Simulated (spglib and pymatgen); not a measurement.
K2NaGaAs2: orthorhombic, a = 6.8013 Å, b = 15.0677 Å, c = 6.6547 Å, α = 90.00°, β = 90.00°, γ = 90.00°.

Task: Compute d for (031) and (3 -1 1) and their interplanar angle.

Result: d(031) = 4.009 Å, d(3 -1 1) = 2.125 Å, angle between normals 85.4°; both lie in the zone [4 3 -9].

Task: Compute d for (023) and (-1 1 3) and their interplanar angle.

Result: d(023) = 2.128 Å, d(-1 1 3) = 2.089 Å, angle between normals 19.6°; both lie in the zone [3 -3 2].

Task: Compute d for (-1 3 -2) and (213) and their interplanar angle.

Result: d(-1 3 -2) = 2.568 Å, d(213) = 1.844 Å, angle between normals 141.6°; both lie in the zone [11 -1 -7].

Structure: Materials Project mp-9676, relaxed with DFT. Worked out with spglib and pymatgen to 0.01 Å.
